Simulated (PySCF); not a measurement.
Gas-phase reaction: 4 H₂SiNH ⇌ 2 H₃SiNH₂ + 2 Si + N₂H₂

Energies from PySCF, thermal terms from the rigid-rotor harmonic-oscillator model, ideal gas at 1 bar. † marks an energy on the PBE0/def2-TZVP geometry and frequencies; other levels use their own. CCSD(T) freezes the core. 6-31G* has spherical d functions here. Open shells (unrestricted): Si (multiplicity 3, electronic degeneracy 9); the rest are closed-shell singlets. Spin-orbit splitting is ignored; it lowers the true energy and changes the entropy of Si. B3LYP is the form with VWN-RPA correlation. H₂SiNH, H₃SiNH₂: computed as isolated molecules; such fragments, hydroxides, amides, oligomers or adducts are transient or little studied in the gas. CCSD(T) isn't extrapolated to the basis-set limit; its ΔH°(298 K) is 233.2 kJ in def2-SVP and 315.0 kJ in def2-TZVPP. The harmonic model lacks anharmonicity and excited electronic states, which grow with temperature; levels with a mode under 35 cm⁻¹ are left out. Internal rotation in H₃SiNH₂ is treated as a harmonic vibration of one conformer, which makes the entropy rough.

ΔH° and ΔS° at 298 K: B3LYP/6-31G* 283 kJ, 99 J/K; CCSD(T)/def2-TZVPP† 315 kJ, 101 J/K; HF/def2-TZVP† 50 kJ, 101 J/K; PBE/def2-SVP 332 kJ, 96 J/K; PBE0/def2-QZVP† 315 kJ, 101 J/K; PBE0/def2-TZVP 310 kJ, 101 J/K.

Problem. With the heat capacities included, give log10 K (1 bar) at 500, 800, 1200, 1800, 2500 K from B3LYP/6-31G*, CCSD(T)/def2-TZVPP†, HF/def2-TZVP†, PBE/def2-SVP, PBE0/def2-QZVP†, PBE0/def2-TZVP.

Solution. 
```
T (K)  B3LYP/6-31G*  CCSD(T)/def2-TZVPP†  HF/def2-TZVP†  PBE/def2-SVP  PBE0/def2-QZVP†  PBE0/def2-TZVP
-----  ------------  -------------------  -------------  ------------  ---------------  --------------
500           -24.4                -27.6            0.0         -29.7            -27.6           -27.1
800           -13.4                -15.4            1.9         -16.8            -15.3           -15.0
1200           -7.3                 -8.6            2.9          -9.6             -8.6            -8.4
1800           -3.3                 -4.1            3.6          -4.9             -4.1            -3.9
2500           -1.0                 -1.6            4.0          -2.2             -1.5            -1.4
```
